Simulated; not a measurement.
CH₇As₂FOSi, singlet, at a GFN2-xTB geometry; R2SCAN/def2-SVPD.

The input:
Input for the program:
```yaml
crystal:
  periodic: [false, false, false]
  atoms:
    - {symbol: C, position_ang: [2.42638711, -0.51796627, 1.08594844]}
    - {symbol: O, position_ang: [1.81719773, -0.58634021, -0.15959971]}
    - {symbol: Si, position_ang: [0.25886455, -0.18039820, -0.43512594]}
    - {symbol: F, position_ang: [0.21719516, -0.54678258, -2.01544628]}
    - {symbol: As, position_ang: [0.02039784, 2.14766912, -0.28988975]}
    - {symbol: As, position_ang: [-1.15546616, -1.70947399, 0.64289361]}
    - {symbol: H, position_ang: [1.91132382, -1.16460305, 1.80816371]}
    - {symbol: H, position_ang: [3.45835496, -0.85152903, 0.98182510]}
    - {symbol: H, position_ang: [2.41872705, 0.51056576, 1.46852441]}
    - {symbol: H, position_ang: [-1.47818046, 2.05442251, -0.36009707]}
    - {symbol: H, position_ang: [-0.08275249, 2.08099708, 1.21720226]}
    - {symbol: H, position_ang: [-1.06764584, -0.93467795, 1.93855932]}
    - {symbol: H, position_ang: [-2.37733721, -0.91047728, 0.28858162]}
basis:
  gaussian:
    orbitals: def2-SVPD
hamiltonian:
  xc: r2scan
```

**Question.** Write the output that the program gives for this input, abridged.

**Answer.** 
```
Functional definition: r2SCAN
2015 factors; their error is unknown
mean field evaluation 1: about -135445.9792 eV, gradient 6.2e1 eV
mean field evaluation 2: about -135419.1134 eV, gradient 1.3e2 eV
mean field evaluation 4: about -135452.9524 eV, gradient 9.2e0 eV
mean field evaluation 8: about -135453.0996 eV, gradient 1.5e-1 eV
mean field evaluation 16: about -135453.0298 eV, gradient 3.3e-4 eV
mean field -135453.02982627 eV, -4977.8070327541 hartree, gradient 2.4e-5 eV, S^2 0.000000; 0 other end points of the search recorded, 0 dependent functions left out
reference -135453.02984143 eV, -4977.8070333114 hartree; 55, 55 occupied and 167, 167 virtual orbitals, 2015 factors
Total energy: -135453.02984143 eV, -4977.8070333114 hartree
```
